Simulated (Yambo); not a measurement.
BSE-type run in Yambo on SrGaSnH (space group P3m1, No. 156), at zero momentum.

Quantum ESPRESSO step (PBE, PseudoDojo standard norm-conserving files, scalar-relativistic):
```
&CONTROL
  calculation = 'nscf'
  pseudo_dir = './pseudo'
  outdir = './out'
/
&SYSTEM
  ibrav = 0
  nat = 4
  ntyp = 4
  ecutwfc = 80.0
  ecutrho = 320.0
  occupations = 'fixed'
  force_symmorphic = .true.
  nbnd = 56
/
&ELECTRONS
  conv_thr = 4e-09
  diago_full_acc = .true.
  diago_thr_init = 1e-08
/
ATOMIC_SPECIES
H 1.0080 H.upf
Ga 69.7230 Ga.upf
Sr 87.6200 Sr.upf
Sn 118.7100 Sn.upf
CELL_PARAMETERS angstrom
  4.428487553954   0.000000000000   0.000000000000
 -2.214243776977   3.835182722067   0.000000000000
  0.000000000000   0.000000000000   5.001228299000
ATOMIC_POSITIONS crystal
H   0.666666667000   0.333333333000   0.943352292000
Ga   0.666666667000   0.333333333000   0.597413953400
Sr   0.000000000333   0.000000000000   0.998830109300
Sn   0.333333333667   0.666666666333   0.449703645300
K_POINTS automatic
6 6 4 0 0 0
```

Yambo input:
```
rim_cut
optics
bse
bss
dipoles
em1s
RandQpts= 1000000
RandGvec= 1 Ry
FFTGvecs= 40 Ry
Chimod= "HARTREE"
BSKmod= "SEX"
BSEmod= "resonant"
BSSmod= "hs"
BSENGexx= 15 Ry
BSENGBlk= 4 Ry
% KfnQP_E
 0.56 | 1.0 | 1.0 |
%
% BSEQptR
 1 | 1 |
%
% BSEBands
 16 | 29 |
%
% BEnRange
 0.0 | 9.6 | eV
%
% BDmRange
 0.15 | 0.15 | eV
%
BEnSteps= 192
% BLongDir
 0.0 | 0.0 | 1.0 |
%
BSHayTrs= -0.02
BSSNEig= 24
WRbsWF
% BndsRnXs
 1 | 51 |
%
NGsBlkXs= 4 Ry
% LongDrXs
 1.0 | 1.0 | 1.0 |
%
```

From the report:

The dimension is k points × valence × conduction bands = 144 × 4 × 10 = 5760.
```
  [SLEPC] Approach                          : Krylov-Schur
  [SLEPC] Number of requested eigenvalues   :  24
  [SLEPC] Number of eigenvalues        [NEV]:  24
   [K] Dimension                                    :   5760
   [K] Bands                                        :  16  29
   [K] Exchange res                                 : yes
   [K] Correlation res                              : yes
   [K] W interaction is bare                        : no
   [K] RL vectors exchange                          :   575
   [K] RL vectors correlation                       :   85
   [W] Matrix size                                  :   85
   [W] Bands                                        :    1   51
   [W] Coulomb Cutoff                               : none
   [W] Hxc Kernel                                   : HARTREE
```

Bands and orbitals come from the standard potentials; the scissor and the G0W0 gaps come from a run at the same geometry on the stringent ones, which hold whole semicore shells in the valence.

Spin-orbit coupling is not included.

Geometry relaxed with PBEsol.
